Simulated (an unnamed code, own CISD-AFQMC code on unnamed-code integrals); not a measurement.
Series Al-XY, Y = H, computed as singlets and as triplets. Gas-phase values, no solvent. One relaxed conformer stands for each flexible species; it need not be the lowest. Strings in code marks are SMILES.

Quantity: adiabatic spin-state energy; case `N#[C][AlH-]`: multiplicity 3 minus multiplicity 1. Reference level: composite: frozen-core CCSD(T) with HF/aug-cc-pVQZ and the correlation energy extrapolated as X^-3 from aug-cc-pVTZ and aug-cc-pVQZ, plus phaseless AFQMC minus CCSD(T) in aug-cc-pVDZ // B3LYP-D3(BJ)/def2-TZVPD (unnamed code), which gives 18.6 kcal/mol and has limits of its own. AFQMC values (own CISD-AFQMC code on the unnamed code integrals) carry a statistical error of up to ±0.35 kcal/mol (one standard error) and the bias of the phaseless constraint. All levels are single points in the unnamed code, each species at its own geometry of the level named after //, DFT without a dispersion term. Costs are rough core-time ratios to PBE, each species on one shared machine, summed over the species compared; in molecules this small the fixed start-up share makes them lower than scaling laws suggest.

Geometry of `N#[C][AlH-]` (charge -1, multiplicity 3):

Cartesian coordinates (Å):
```xyz
4

N      1.9964    -0.4385     0.7534
C      0.9196    -0.0348     0.5673
Al    -0.8603     0.7620     0.2642
H     -2.0556    -0.2886     0.0283
```
Charge -1, spin multiplicity 3.

```
level                  cost relative to PBE  difference from the reference (kcal/mol)
---------------------  --------------------  ----------------------------------------
PBE/aug-cc-pVTZ                           1                                     -3.59
BLYP/aug-cc-pVTZ                          1                                     +1.04
LC-ωPBE/aug-cc-pVTZ                       1                                     -5.23
PBE0/aug-cc-pVTZ                          1                                     -4.01
HSE06/aug-cc-pVTZ                         1                                     -4.03
CAM-B3LYP/aug-cc-pVTZ                     2                                     +1.18
B3LYP/aug-cc-pVTZ                         2                                     +0.91
r2SCAN0/aug-cc-pVTZ                       2                                     -7.36
r2SCAN/aug-cc-pVTZ                        2                                     -7.93
```
